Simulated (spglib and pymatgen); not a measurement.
Space group P6₃/mcm (No. 193); a = b = 8.6243 Å, c = 5.7875 Å, α = β = 90.00°, γ = 120.00°

```tsv
atom	site	symmetry	x	y	z
Zr	6g	m2m	0.2535	0.2535	0.7500
Zr	4d	3.2	0.3333	0.6667	0.0000
Co	2b	-3.m	0.0000	0.0000	0.0000
Sb	6g	m2m	0.3905	0.3905	0.2500
```

**Question.** Expand the sites to the full conventional cell.

**Answer.** 18 atoms, in fractional coordinates:

```csv
atom,x,y,z
Zr,0.0000,0.2535,0.2500
Zr,0.0000,0.7465,0.7500
Zr,0.2535,0.0000,0.2500
Zr,0.2535,0.2535,0.7500
Zr,0.7465,0.0000,0.7500
Zr,0.7465,0.7465,0.2500
Zr,0.3333,0.6667,0.0000
Zr,0.3333,0.6667,0.5000
Zr,0.6667,0.3333,0.0000
Zr,0.6667,0.3333,0.5000
Co,0.0000,0.0000,0.0000
Co,0.0000,0.0000,0.5000
Sb,0.0000,0.3905,0.7500
Sb,0.0000,0.6095,0.2500
Sb,0.3905,0.0000,0.7500
Sb,0.3905,0.3905,0.2500
Sb,0.6095,0.0000,0.2500
Sb,0.6095,0.6095,0.7500
```

Structure: Materials Project mp-1207404, relaxed with DFT. (spglib and pymatgen; tolerance 0.01 Å.)
